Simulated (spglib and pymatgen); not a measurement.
```cif
data_Li12N16Sr8Ta4
_chemical_formula_sum 'Li12 Sr8 Ta4 N16'
_space_group_name_H-M_alt 'Pnnm'
_space_group_IT_number 58
_space_group_name_Hall '-P 2 2n'
_cell_length_a 8.74305
_cell_length_b 9.03594
_cell_length_c 7.04133
_cell_angle_alpha 90.000
_cell_angle_beta 90.000
_cell_angle_gamma 90.000
loop_
_atom_site_label
_atom_site_type_symbol
_atom_site_symmetry_multiplicity
_atom_site_Wyckoff_symbol
_atom_site_fract_x
_atom_site_fract_y
_atom_site_fract_z
_atom_site_occupancy
Li1 Li 8 h 0.01900 0.36520 0.23760 1
Li2 Li 4 g 0.20590 0.42250 0.00000 1
Sr1 Sr 4 g 0.24230 0.75410 0.00000 1
Sr2 Sr 4 e 0.00000 0.00000 0.26020 1
Ta1 Ta 4 g 0.28570 0.13750 0.00000 1
N1 N 8 h 0.30210 0.01920 0.23400 1
N2 N 4 g 0.07410 0.22090 0.00000 1
N3 N 4 g 0.45260 0.28380 0.00000 1
```

Q: List the strongest reflections for Fe Kα radiation (λ = 1.93735 Å).

A: Simulated powder pattern, Fe Kα, λ = 1.93735 Å (kinematic, ideal powder, no thermal factors, no anomalous dispersion; the 30 strongest lines at most, above 1 %, up to 2θ = 90°):

```tsv
2θ (°)	d (Å)	I/Imax (%)	hkl
17.74	6.283	20	(110)
20.09	5.554	73	(011)
23.85	4.688	27	(111)
25.60	4.372	43	(200)
27.93	4.014	81	(120)
31.94	3.521	31	(002)
32.76	3.435	48	(211)
35.92	3.142	37	(220)
36.77	3.071	25	(112)
39.77	2.848	13	(130)
40.83	2.777	68	(022)
40.88	2.774	36	(310)
40.95	2.769	28	(031)
41.38	2.742	100	(202)
42.94	2.647	49	(122)
43.05	2.640	58	(131)
46.60	2.449	15	(320)
48.92	2.339	26	(231)
52.61	2.186	25	(400)
57.61	2.010	13	(322)
57.70	2.007	27	(331)
61.48	1.895	16	(421)
64.66	1.811	18	(133)
65.12	1.800	26	(332)
66.77	1.760	23	(004)
68.66	1.718	19	(422)
68.72	1.716	29	(151)
69.25	1.705	14	(233)
80.41	1.501	17	(351)
86.55	1.413	18	(153)
```

The structure is the DFT-relaxed one (GGA, GGA+U or r2SCAN) of Materials Project entry mp-541569. Analysis: spglib and pymatgen, 0.01 Å.
